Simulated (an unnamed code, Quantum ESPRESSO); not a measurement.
# Ta2NOF MXene, 1 layer: response to a perpendicular field, part 2 of 6

Aim: how Ta2NOF MXene, 1 layer screens a field along its normal, and what the field does to its bands.

Quantum ESPRESSO 7.5; plane-wave DFT, PBEsol, GBRV ultrasoft pseudopotentials; geometry and cross-check by the unnamed code with PAW datasets.

So far: The structure; Relaxation with the unnamed code.

## Step 3: Self-consistent run: no field

The zero-field run is the reference. tefield and dipfield are on already, so that all runs share k-points and boundary.

Level of this step: plane-wave DFT, PBEsol, GBRV ultrasoft pseudopotentials (Quantum ESPRESSO 7.5).

File f0.in:

```
&control
  prefix = 'f0'
  outdir = './out'
  pseudo_dir = './pseudo'
  calculation = 'scf'
  tprnfor = .true.
  tefield = .true.
  dipfield = .true.
/
&system
  ibrav = 0
  nat = 5
  ntyp = 4
  ecutwfc = 40
  ecutrho = 200
  occupations = 'smearing'
  smearing = 'fd'
  degauss = 0.004
  edir = 3
  emaxpos = 0.97
  eopreg = 0.04
  eamp = 0.0
/
&electrons
  conv_thr = 1e-09
  mixing_beta = 0.4
  electron_maxstep = 120
  mixing_mode = 'plain'
/
ATOMIC_SPECIES
  F   18.9984  f_pbesol_v1.4.uspp.F.UPF
  Ta  180.9479  ta_pbesol_v1.uspp.F.UPF
  N   14.0070  n_pbesol_v1.2.uspp.F.UPF
  O   15.9990  o_pbesol_v1.2.uspp.F.UPF
CELL_PARAMETERS angstrom
  3.16523280261189 -0.00000000000000 0.00000000000000
  -1.58261640130595 2.74117201595371 -0.00000000000000
  0.00000000000000 0.00000000000000 21.75096423340000
ATOMIC_POSITIONS crystal
  F   0.333333333333 0.666666666667 0.384575123116
  Ta  0.666666666667 0.333333333333 0.450021608640
  N   0.000000000000 0.000000000000 0.497929776220
  Ta  0.333333333333 0.666666666667 0.553729455548
  O   0.666666666667 0.333333333333 0.601970452176
K_POINTS automatic
  12 12 1 0 0 0
```

Run with:

```bash
OMP_NUM_THREADS=1 mpirun -n 4 pw.x -nk 4 -in f0.in > f0.out
```

Output:

```text
Program PWSCF v.7.5 starts
[citation notice left out]

     Parallel version (MPI & OpenMP), running on       4 processor cores
     Number of MPI processes:                 4
     Threads/MPI process:                     1

     MPI processes distributed on     1 nodes
[...]
Current dimensions of program PWSCF are:
     Max number of different atomic species (ntypx) = 10
     Max number of k-points (npk) =  40000
     Max angular momentum in pseudopotentials (lmaxx) =  4
     Presently no symmetry can be used with electric field

     K-points division:     npool     =       4
     Subspace diagonalization in iterative solution of the eigenvalue problem:
     a serial algorithm will be used

     G-vector sticks info
     --------------------
     sticks:   dense  smooth     PW     G-vecs:    dense   smooth      PW
     Sum         499     385    127                60947    43365    8467

     Using Slab Decomposition

     bravais-lattice index     =            0
     lattice parameter (alat)  =       5.9814  a.u.
     unit-cell volume          =    1273.5531 (a.u.)^3
     number of atoms/cell      =            5
     number of atomic types    =            4
     number of electrons       =        44.00
     number of Kohn-Sham states=           26
     kinetic-energy cutoff     =      40.0000  Ry
     charge density cutoff     =     200.0000  Ry
     scf convergence threshold =      1.0E-09
     mixing beta               =       0.4000
     number of iterations used =            8  plain     mixing
     Exchange-correlation= SLA  PW   PSX  PSC
                           (   1   4  10   8   0   0   0)

     celldm(1)=   5.981423  celldm(2)=   0.000000  celldm(3)=   0.000000
     celldm(4)=   0.000000  celldm(5)=   0.000000  celldm(6)=   0.000000

     crystal axes: (cart. coord. in units of alat)
               a(1) = (   1.000000  -0.000000   0.000000 )
               a(2) = (  -0.500000   0.866025  -0.000000 )
               a(3) = (   0.000000   0.000000   6.871837 )

     reciprocal axes: (cart. coord. in units 2 pi/alat)
               b(1) = (  1.000000  0.577350 -0.000000 )
               b(2) = (  0.000000  1.154701 -0.000000 )
               b(3) = (  0.000000  0.000000  0.145521 )

     PseudoPot. # 1 for F  read from file:
     ./pseudo/f_pbesol_v1.4.uspp.F.UPF
     Pseudo is Ultrasoft, Zval =  7.0
     Generated by new atomic code, or converted to UPF format
     Using radial grid of  799 points,  4 beta functions with:
                l(1) =   0
                l(2) =   0
                l(3) =   1
                l(4) =   1
     Q(r) pseudized with  8 coefficients,  rinner =    0.950   0.950   0.950

     PseudoPot. # 2 for Ta read from file:
     ./pseudo/ta_pbesol_v1.uspp.F.UPF
     Pseudo is Ultrasoft + core correction, Zval = 13.0
     Generated by new atomic code, or converted to UPF format
     Using radial grid of  921 points,  7 beta functions with:
                l(1) =   0
                l(2) =   0
                l(3) =   1
                l(4) =   1
                l(5) =   2
                l(6) =   2
                l(7) =   3
     Q(r) pseudized with  6 coefficients,  rinner =    1.300   1.300   1.300
                                                       1.300   1.300   1.300
                                                       1.300

     PseudoPot. # 3 for N  read from file:
     ./pseudo/n_pbesol_v1.2.uspp.F.UPF
     Pseudo is Ultrasoft + core correction, Zval =  5.0
     Generated by new atomic code, or converted to UPF format
     Using radial grid of  729 points,  4 beta functions with:
                l(1) =   0
                l(2) =   0
                l(3) =   1
                l(4) =   1
     Q(r) pseudized with  8 coefficients,  rinner =    0.900   0.900   0.900

     PseudoPot. # 4 for O  read from file:
     ./pseudo/o_pbesol_v1.2.uspp.F.UPF
     Pseudo is Ultrasoft + core correction, Zval =  6.0
     Generated by new atomic code, or converted to UPF format
     Using radial grid of  737 points,  5 beta functions with:
                l(1) =   0
                l(2) =   0
                l(3) =   1
                l(4) =   1
                l(5) =   2
     Q(r) pseudized with  8 coefficients,  rinner =    0.900   0.900   0.900
                                                       0.900   0.900

     atomic species   valence    mass     pseudopotential
     F                 7.00    18.99840     F ( 1.00)
     Ta               13.00   180.94790     Ta( 1.00)
     N                 5.00    14.00700     N ( 1.00)
     O                 6.00    15.99900     O ( 1.00)

     No symmetry found

   Cartesian axes

     site n.     atom                  positions (alat units)
         1        F      tau(   1) = (  -0.0000000   0.5773503   2.6427376  )
         2        Ta     tau(   2) = (   0.5000000   0.2886751   3.0924752  )
         3        N      tau(   3) = (   0.0000000   0.0000000   3.4216923  )
         4        Ta     tau(   4) = (  -0.0000000   0.5773503   3.8051386  )
         5        O      tau(   5) = (   0.5000000   0.2886751   4.1366429  )

     number of k points=    74  Fermi-Dirac smearing, width (Ry)=  0.0040
                       cart. coord. in units 2pi/alat
        k(    1) = (   0.0000000   0.0000000   0.0000000), wk =   0.0138889
        k(    2) = (   0.0000000   0.0962250   0.0000000), wk =   0.0277778
        k(    3) = (   0.0000000   0.1924501   0.0000000), wk =   0.0277778
        k(    4) = (   0.0000000   0.2886751   0.0000000), wk =   0.0277778
        k(    5) = (   0.0000000   0.3849002   0.0000000), wk =   0.0277778
        k(    6) = (   0.0000000   0.4811252   0.0000000), wk =   0.0277778
        k(    7) = (   0.0000000  -0.5773503   0.0000000), wk =   0.0138889
        k(    8) = (   0.0833333   0.0481125   0.0000000), wk =   0.0277778
        k(    9) = (   0.0833333   0.1443376   0.0000000), wk =   0.0277778
        k(   10) = (   0.0833333   0.2405626   0.0000000), wk =   0.0277778
[...]
k(   74) = (  -0.5000000  -0.8660254   0.0000000), wk =   0.0138889

     Dense  grid:    60947 G-vectors     FFT dimensions: (  27,  27, 192)

     Smooth grid:    43365 G-vectors     FFT dimensions: (  25,  25, 180)

     Initial potential from superposition of free atoms

     starting charge      43.9980, renormalised to      44.0000

     negative rho (up, down):  1.825E-01 0.000E+00

[...]
total energy              =    -384.68496304 Ry
     estimated scf accuracy    <       0.00658324 Ry

     iteration #  7     ecut=    40.00 Ry     beta= 0.40
[...]
negative rho (up, down):  1.906E-01 0.000E+00

[...]
Dipole               -0.1041 Ry au,         -0.2647 Debye
[...]
total energy              =    -384.68585333 Ry
     estimated scf accuracy    <       0.00342942 Ry

     iteration #  8     ecut=    40.00 Ry     beta= 0.40
[...]
negative rho (up, down):  1.907E-01 0.000E+00

[...]
Dipole               -0.0915 Ry au,         -0.2327 Debye
[...]
total energy              =    -384.68586716 Ry
     estimated scf accuracy    <       0.00100296 Ry

     iteration #  9     ecut=    40.00 Ry     beta= 0.40
[...]
negative rho (up, down):  1.907E-01 0.000E+00

[...]
Dipole               -0.0935 Ry au,         -0.2376 Debye
[...]
total energy              =    -384.68598227 Ry
     estimated scf accuracy    <       0.00010882 Ry

     iteration # 10     ecut=    40.00 Ry     beta= 0.40
[...]
negative rho (up, down):  1.907E-01 0.000E+00

[...]
Dipole               -0.0929 Ry au,         -0.2362 Debye
[...]
total energy              =    -384.68599200 Ry
     estimated scf accuracy    <       0.00000247 Ry

     iteration # 11     ecut=    40.00 Ry     beta= 0.40
[...]
negative rho (up, down):  1.907E-01 0.000E+00

[...]
Dipole               -0.0932 Ry au,         -0.2369 Debye
[...]
total energy              =    -384.68599365 Ry
     estimated scf accuracy    <       0.00000045 Ry

     iteration # 12     ecut=    40.00 Ry     beta= 0.40
[...]
negative rho (up, down):  1.908E-01 0.000E+00

[...]
Dipole               -0.0934 Ry au,         -0.2373 Debye
[...]
total energy              =    -384.68599371 Ry
     estimated scf accuracy    <       0.00000012 Ry

     iteration # 13     ecut=    40.00 Ry     beta= 0.40
[...]
negative rho (up, down):  1.908E-01 0.000E+00

[...]
Dipole               -0.0933 Ry au,         -0.2372 Debye
[...]
total energy              =    -384.68599373 Ry
     estimated scf accuracy    <       0.00000003 Ry

     iteration # 14     ecut=    40.00 Ry     beta= 0.40
[...]
negative rho (up, down):  1.908E-01 0.000E+00

[...]
Dipole               -0.0933 Ry au,         -0.2371 Debye
[...]
total energy              =    -384.68599373 Ry
     estimated scf accuracy    <          4.0E-09 Ry

     iteration # 15     ecut=    40.00 Ry     beta= 0.40
[...]
negative rho (up, down):  1.908E-01 0.000E+00

[...]
Dipole               -0.0933 Ry au,         -0.2372 Debye
[...]
total energy              =    -384.68599373 Ry
     estimated scf accuracy    <          4.5E-09 Ry

     iteration # 16     ecut=    40.00 Ry     beta= 0.40
[...]
negative rho (up, down):  1.908E-01 0.000E+00

[...]
Dipole               -0.0933 Ry au,         -0.2372 Debye
[...]
End of self-consistent calculation

          k = 0.0000 0.0000 0.0000 (  5339 PWs)   bands (ev):

   -67.7626 -67.5044 -34.6375 -34.0886 -34.0886 -33.9290 -33.8567 -33.8567
   -24.0616 -18.2264 -15.6088  -7.6533  -6.3165  -6.3165  -5.4175  -5.1060
    -5.1060  -3.1916  -3.1916  -3.0976   0.2172   0.2172   1.2496   2.7355
     2.9108   3.3351

          k = 0.0000 0.0962 0.0000 (  5367 PWs)   bands (ev):

   -67.7602 -67.5027 -34.6253 -34.1456 -34.1003 -33.9271 -33.8812 -33.8625
   -24.0490 -18.1602 -15.6134  -7.5671  -6.3673  -6.2546  -5.3328  -5.2373
    -5.1100  -3.5832  -3.2617  -2.8956   0.0527   0.3633   1.3185   2.7582
     2.9840   3.4919

          k = 0.0000 0.1925 0.0000 (  5411 PWs)   bands (ev):

   -67.7539 -67.4978 -34.5943 -34.2761 -34.1316 -34.0012 -33.8870 -33.8787
   -24.0166 -17.9962 -15.6099  -7.3356  -6.4514  -6.1053  -5.5581  -5.2091
    -5.1255  -4.0957  -3.3997  -2.7868  -0.2943   0.7853   1.3055   2.8480
     3.3477   3.8179

          k = 0.0000 0.2887 0.0000 (  5416 PWs)   bands (ev):

   -67.7453 -67.4912 -34.5738 -34.4248 -34.1730 -34.1056 -33.9010 -33.8904
   -23.9776 -17.8208 -15.5544  -7.1473  -6.4613  -5.9710  -5.9527  -5.1627
    -5.1387  -4.3242  -3.4763  -2.9211  -0.6119   1.4054   1.4438   3.0153
     3.8472   3.9963

          k = 0.0000 0.3849 0.0000 (  5428 PWs)   bands (ev):

   -67.7366 -67.4846 -34.6396 -34.5092 -34.2134 -34.1658 -33.9238 -33.9073
   -23.9439 -17.7120 -15.4242  -7.3693  -6.3811  -5.9963  -5.9433  -5.1801
    -5.1192  -4.2792  -3.4377  -3.2283  -0.8067   1.8350   2.2453   3.1322
     4.0411   4.2374

          k = 0.0000 0.4811 0.0000 (  5418 PWs)   bands (ev):

   -67.7302 -67.4797 -34.7365 -34.5514 -34.2423 -34.1639 -33.9403 -33.9313
   -23.9224 -17.6760 -15.2762  -7.7266  -6.3457  -5.9847  -5.7853  -5.2171
    -5.0889  -4.1395  -3.5067  -3.3435  -0.8866   2.5320   2.9721   3.1085
     4.0412   4.5567

[...]
the Fermi energy is     1.7533 ev

!    total energy              =    -384.68599373 Ry
     estimated scf accuracy    <          1.3E-10 Ry
     smearing contrib. (-TS)   =      -0.00085651 Ry
     internal energy E=F+TS    =    -384.68513723 Ry

     The total energy is F=E-TS. E is the sum of the following terms:
     one-electron contribution =   -3019.47423031 Ry
     hartree contribution      =    1511.82680507 Ry
     xc contribution           =    -105.91194554 Ry
     ewald contribution        =    1228.87414760 Ry
     electric field correction =       0.00008595 Ry

     convergence has been achieved in  16 iterations

     negative rho (up, down):  1.908E-01 0.000E+00

     Forces acting on atoms (cartesian axes, Ry/au):

     atom    1 type  1   force =    -0.00000000    0.00000003    0.01304582
     atom    2 type  2   force =    -0.00000000   -0.00000005    0.00694602
     atom    3 type  3   force =    -0.00000001   -0.00000002   -0.00069386
     atom    4 type  2   force =     0.00000001   -0.00000001   -0.00608652
     atom    5 type  4   force =     0.00000001    0.00000005   -0.01321146

     Total force =     0.020749     Total SCF correction =     0.000047

[...]
=------------------------------------------------------------------------------=
   JOB DONE.
=------------------------------------------------------------------------------=
[key lines of the parts left out:]
Dipole field         -0.0009 Ry au,
```

Hardware: 4 MPI ranks of Arm Neoverse V2, shared host.

Numbers from this step:

| Property | Result |
| --- | --- |
| free energy | -5233.9196 eV |
| energy at zero smearing | -5233.9138 eV |
| Fermi energy | 1.753 eV |
| dipole along the normal | -0.04938 e·Å |
| valence top, on the run's zero | 3.061 eV |
| conduction bottom, on the run's zero | 1.250 eV |

By band count these two levels touch or overlap: there is no gap, and they are no band edges.

The run needed 16 iterations to bring the estimated error under 1e-09 Ry; the largest force on any atom, held or free, is 0.34 eV/Å.

## Step 4: Electrostatic potential

plot_num = 11 writes the bare and Hartree potential. It leaves out exchange and correlation, which fade slowly, so it flattens close to the surface.

File f0.pot.in:

```
&inputpp
  prefix = 'f0'
  outdir = './out'
  filplot = 'f0.pot.dat'
  plot_num = 11
/
```

Run with:

```bash
OMP_NUM_THREADS=1 mpirun -n 4 pp.x -in f0.pot.in > f0.pot.out
```

This step gave:

| Item | Value |
| --- | --- |
| work function of the upper face | 5.130 eV |
| slope of the potential above | 2.74e-5 eV/Å |
| upper vacuum line continued to the top atoms, over the Fermi level | 5.130 eV |
| work function of the lower face | 4.100 eV |
| slope of the potential below | -2.96e-5 eV/Å |
| lower vacuum line continued to the bottom atoms, over the Fermi level | 4.100 eV |

The vacuum is flat to 0.1 meV/Å, so its level is well defined. Inside the slab the curve depends on the local part of the pseudopotentials; only the vacuum level has a meaning of its own.

[end of part 2 of 6]

[Logs are printed without paths, hosts, clocks, repeated set-up lines and the standing remarks that a program may print on its own settings, such as how far it seeks lower states.]

[Hosts, paths, dates, database ids (printed as entryN), source tags and the programs' standing remarks are cut or masked in the printed files.]

[Maps of the electrostatic potential energy from the unnamed code leave out the sawtooth potential of an applied field or a dipole correction, so their vacuum need not be flat; planar profiles and work functions include it.]
